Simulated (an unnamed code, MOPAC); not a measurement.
Gas-phase reaction in SMILES: c1ccncc1C [3-methylpyridine] + 6 C (CH4) + N (NH3) → 2 C=C (C2H4) + C=N (CH3N) + 3 CC (C2H6) + CN (CH5N)

Wanted: bond separation energy (enthalpy at 298 K), in kcal/mol. Set-up: dispersion terms only where a functional's name holds one; non-relativistic; no spin-orbit coupling. First-principles rows: single points at B3LYP-D3(BJ) geometries (unnamed code), with unscaled harmonic terms from B3LYP/6-31G* (unnamed code) at its own minima. Semi-empirical rows: MOPAC heats of formation at their own minima for 298 K. The Hartree-Fock reference of Cc1cccnc1 is unstable towards a lower, spin-broken solution.

```tsv
species	coefficient	E at HF/STO-3G (unnamed code), Eh	E at PBE/def2-TZVPD (unnamed code), Eh	H(298 K) - E, kcal/mol	heat of formation at MNDO (MOPAC), kcal/mol
Cc1cccnc1	-1	-282.22194	-287.33312	77.58	20.39
C (CH4)	-6	-39.72674	-40.46301	30.76	-11.96
C=C (C2H4)	+2	-77.07338	-78.50050	34.64	15.38
C=N (CH3N)	+1	-92.82207	-94.54648	27.56	19.72
CC (C2H6)	+3	-78.30584	-79.73096	49.98	-19.75
CN (CH5N)	+1	-94.03120	-95.76633	43.14	-7.57
N (NH3)	-1	-55.45399	-56.51037	24.05	-6.38
```

Measured values: Active Thermochemical Tables 1.112 (ions: stationary electron), as tabulated in the package chemicals; CRC Handbook, as tabulated in the package chemicals; they hold spin-orbit and core effects, anharmonicity.  Value to compare with, the measured value: 73.6 kcal/mol. 1 Eh = 627.5095 kcal/mol.

Problem. Work the quantity out at each level, and compare with the measured value.

Solution. 
- HF/STO-3G: the sum of coefficient times E is 0.11882 Eh, or 74.56 kcal/mol; the thermal terms add 3.73. Result: 78.3 kcal/mol. Its error against the measured value is 4.7 kcal/mol.
- PBE/def2-TZVPD: the sum of coefficient times E is 0.11486 Eh, or 72.08 kcal/mol; the thermal terms add 3.73. Result: 75.8 kcal/mol. Its error against the measured value is 2.2 kcal/mol.
- MNDO: the sum of coefficient times heat of formation is 41.41 kcal/mol; it needs no thermal term. Its error against the measured value is -32.2 kcal/mol.
